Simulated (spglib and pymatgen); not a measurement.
## Tl$_{2}$MoO$_{4}$ in P-3m1

```cif
data_Mo2O8Tl4
_chemical_formula_sum 'Tl4 Mo2 O8'
_space_group_name_H-M_alt 'P-3m1'
_space_group_IT_number 164
_space_group_name_Hall '-P 3 2"'
_cell_length_a 6.18204
_cell_length_b 6.18204
_cell_length_c 8.30991
_cell_angle_alpha 90.000
_cell_angle_beta 90.000
_cell_angle_gamma 120.000
loop_
_atom_site_label
_atom_site_type_symbol
_atom_site_symmetry_multiplicity
_atom_site_Wyckoff_symbol
_atom_site_fract_x
_atom_site_fract_y
_atom_site_fract_z
_atom_site_occupancy
Tl1 Tl 2 d 0.33333 0.66667 0.31977 1
Tl2 Tl 1 b 0.00000 0.00000 0.50000 1
Tl3 Tl 1 a 0.00000 0.00000 0.00000 1
Mo1 Mo 2 d 0.66667 0.33333 0.18333 1
O1 O 6 i 0.35690 0.17845 0.25696 1
O2 O 2 d 0.33333 0.66667 0.03023 1
```

Question: Describe the stacking of atomic layers parallel to (001) and the surface mesh of an ideal cut.

Answer: Surface mesh 6.182 Å × 6.182 Å, angle 120.0°, area 33.10 Å². The stacking repeats (up to a lateral shift) every 8.310 Å. Layers (atoms within 0.1 Å grouped), per mesh:

| layer | height (Å) | atoms | formal charge | gap to next (Å) |
|---|---|---|---|---|
| 1 | 0.00 | Tl | +1 | 1.50 |
| 2 | 1.50 | Tl | +1 | 0.52 |
| 3 | 2.02 | O3 | -6 | 0.61 |
| 4 | 2.63 | Mo | +6 | 1.27 |
| 5 | 3.90 | O | -2 | 0.25 |
| 6 | 4.15 | Tl | +1 | 0.25 |
| 7 | 4.41 | O | -2 | 1.27 |
| 8 | 5.68 | Mo | +6 | 0.61 |
| 9 | 6.29 | O3 | -6 | 0.52 |
| 10 | 6.81 | Tl | +1 | 1.50 |

With formal charges Tl +1, Mo +6, O -2: every repeat unit of whole layers carries a dipole, Tasker type III (polar); the ideal cut needs charge compensation.

The structure is the DFT-relaxed one (GGA, GGA+U or r2SCAN) of Materials Project entry mp-558755. Analysis: spglib and pymatgen, 0.01 Å.
